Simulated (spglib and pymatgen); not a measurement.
**SrPt5: one structure**

Space group P6/mmm (No. 191); a = b = 5.453 Å, c = 4.361 Å, α = β = 90.00°, γ = 120.00°

| atom | site | symmetry | x | y | z |
|---|---|---|---|---|---|
| Sr | 1a | 6/mmm | 0.0000 | 0.0000 | 0.0000 |
| Pt | 3g | mmm | 0.5000 | 0.5000 | 0.5000 |
| Pt | 2c | -6m2 | 0.3333 | 0.6667 | 0.0000 |

### Question
List the strongest reflections for Cu Kα1 radiation (λ = 1.54056 Å).

### Answer
Simulated powder pattern, Cu Kα1, λ = 1.54056 Å (kinematic, ideal powder, no thermal factors, no anomalous dispersion; the 30 strongest lines at most, above 1 %, up to 2θ = 90°):

| 2θ (°) | d (Å) | I/Imax (%) | hkl |
|---|---|---|---|
| 18.77 | 4.723 | 60 | (1 0 -1 0) |
| 20.35 | 4.361 | 2.0 | (0001) |
| 27.82 | 3.204 | 4.2 | (1 0 -1 1) |
| 32.82 | 2.727 | 14 | (1 1 -2 0) |
| 38.08 | 2.361 | 27 | (2 0 -2 0) |
| 38.92 | 2.312 | 100 | (1 1 -2 1) |
| 41.37 | 2.181 | 35 | (0002) |
| 43.55 | 2.076 | 78 | (2 0 -2 1) |
| 45.79 | 1.980 | 13 | (1 0 -1 2) |
| 51.13 | 1.785 | 9.4 | (2 1 -3 0) |
| 53.78 | 1.703 | 7.0 | (1 1 -2 2) |
| 55.59 | 1.652 | 1.2 | (2 1 -3 1) |
| 57.48 | 1.602 | 16 | (2 0 -2 2) |
| 58.59 | 1.574 | 2.7 | (3 0 -3 0) |
| 62.69 | 1.481 | 25 | (3 0 -3 1) |
| 67.79 | 1.381 | 8.3 | (2 1 -3 2) |
| 68.81 | 1.363 | 24 | (2 2 -4 0) |
| 72.04 | 1.310 | 3.5 | (3 1 -4 0) |
| 73.81 | 1.283 | 16 | (1 1 -2 3) |
| 74.24 | 1.276 | 2.7 | (3 0 -3 2) |
| 76.96 | 1.238 | 15 | (2 0 -2 3) |
| 81.45 | 1.181 | 3.1 | (4 0 -4 0) |
| 83.57 | 1.156 | 29 | (2 2 -4 2) |
| 85.05 | 1.140 | 12 | (4 0 -4 1) |
| 86.63 | 1.123 | 4.5 | (3 1 -4 2) |
| 89.90 | 1.090 | 4.2 | (0004) |

Coordinates from mp-570832 of the Materials Project (computed, not measured). (spglib and pymatgen; tolerance 0.01 Å.)
